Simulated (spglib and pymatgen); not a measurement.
## Bi3(AsO5)2: one structure

An unreduced description of a crystal follows.

```xyz
30
Lattice="7.0529 0.0000 0.0000 -0.2450 7.3648 0.0000 -3.0057 3.9436 8.4868" Properties=species:S:1:pos:R:3 pbc="T T T"
As    -0.0036     3.8045     3.0209
As     2.5772     5.0391     6.4037
As     1.0343     7.4180     1.2590
As     3.6151     8.6526     4.6419
Bi     1.9488     8.9391     7.8864
Bi     0.1049     7.1925     4.4730
Bi    -0.8531     3.4155     6.3791
Bi    -1.3430     7.4616     8.2632
Bi     3.5066     5.2646     3.1898
Bi     4.7096     1.6767     1.2836
O      6.1959     3.3310     1.5866
O      3.6828     3.5972     0.6760
O     -0.0788     2.6365     4.2905
O      3.9353     2.4558     3.3722
O      1.7625     5.5341     4.9457
O      4.4533     7.2573     4.0325
O     -0.8418     5.1998     3.6302
O     -0.5118     6.3790     6.4945
O      4.1022     4.5982     5.7655
O      0.8730     6.2361     0.0106
O     -0.0713     8.8599     6.9868
O     -0.4907     7.8589     1.8972
O      2.0533     8.3789     5.2860
O      2.7385     6.2209     7.6521
O      4.4685     9.1261     6.0761
O      1.6433     3.7644     7.0996
O      4.1233     6.0781     1.1682
O      1.8490     6.9230     2.7171
O      2.2132     1.3279     0.5631
O      1.5582     4.0782     2.3767
```

### Question
Determine the space group and list the independent atoms.

### Answer
Triclinic, point group -1, Pearson symbol aP30; the primitive cell holds 30 atoms. Sites, in one of the equivalent choices of origin:

Space group P-1 (No. 2); a = 7.053 Å, b = 7.369 Å, c = 9.558 Å, α = 110.37°, β = 106.79°, γ = 91.91°

```json
[
 {"atom": "Bi", "site": "2i", "symmetry": "1", "x": "0.2278", "y": "0.5900", "z": "0.4778"},
 {"atom": "Bi", "site": "2i", "symmetry": "1", "x": "0.2679", "y": "0.2425", "z": "0.6998"},
 {"atom": "Bi", "site": "2i", "symmetry": "1", "x": "0.7942", "y": "0.1660", "z": "0.0756"},
 {"atom": "As", "site": "2i", "symmetry": "1", "x": "0.7727", "y": "0.0207", "z": "0.6969"},
 {"atom": "As", "site": "2i", "symmetry": "1", "x": "0.3069", "y": "0.3735", "z": "0.0955"},
 {"atom": "O", "site": "2i", "symmetry": "1", "x": "0.1022", "y": "0.4700", "z": "0.6282"},
 {"atom": "O", "site": "2i", "symmetry": "1", "x": "0.8000", "y": "0.1662", "z": "0.3138"},
 {"atom": "O", "site": "2i", "symmetry": "1", "x": "0.0441", "y": "0.9667", "z": "0.1313"},
 {"atom": "O", "site": "2i", "symmetry": "1", "x": "0.3157", "y": "0.2081", "z": "0.4502"},
 {"atom": "O", "site": "2i", "symmetry": "1", "x": "0.1223", "y": "0.8443", "z": "0.3851"},
 {"atom": "O", "site": "2i", "symmetry": "1", "x": "0.5892", "y": "0.1155", "z": "0.7721"},
 {"atom": "O", "site": "2i", "symmetry": "1", "x": "0.4990", "y": "0.5163", "z": "0.2645"},
 {"atom": "O", "site": "2i", "symmetry": "1", "x": "0.7379", "y": "0.5374", "z": "0.0541"},
 {"atom": "O", "site": "2i", "symmetry": "1", "x": "0.3899", "y": "0.1507", "z": "0.0237"},
 {"atom": "O", "site": "2i", "symmetry": "1", "x": "0.1151", "y": "0.3716", "z": "0.1714"}
]
```

Structure: Materials Project mp-1192903, relaxed with DFT. By spglib and pymatgen, symprec 0.01 Å.
